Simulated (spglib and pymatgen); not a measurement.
The cell below is in an arbitrary setting: basis, origin, orientation and order of atoms are not standard.

```
CELL_PARAMETERS angstrom
      7.49738     0.00000     0.00000
     -7.49738     0.00000    -4.26213
      7.49738     7.49738     0.00000
ATOMIC_POSITIONS crystal
  Ge 0.02999 0.89987 0.49827
  Ge 0.50095 0.89987 0.26279
  Ge 0.26547 0.89987 0.99827
  Ge 0.26547 0.89987 0.76279
  In 0.76547 0.89987 0.88053
  In 0.76547 0.89987 0.38053
  Sm 0.12535 0.39987 0.70059
  Sm 0.40559 0.39987 0.06047
  Sm 0.76547 0.39987 0.20059
  Sm 0.76547 0.39987 0.56047
```

**Question.** What is the symmetry of this crystal? Give space group, standard cell and sites.

**Answer.** Tetragonal, point group 4/mmm, Pearson symbol tP10; the primitive cell holds 10 atoms. Sites, in one of the equivalent choices of origin:

Space group P4/mbm (No. 127); a = b = 7.497 Å, c = 4.262 Å, α = β = γ = 90.00°

```csv
atom,site,symmetry,x,y,z
Sm,4h,m.2m,0.3201,0.1799,0.5000
In,2a,4/m..,0.0000,0.0000,0.0000
Ge,4g,m.2m,0.1177,0.3823,0.0000
```

Coordinates from mp-21222 of the Materials Project (computed, not measured). Worked out with spglib and pymatgen to 0.01 Å.
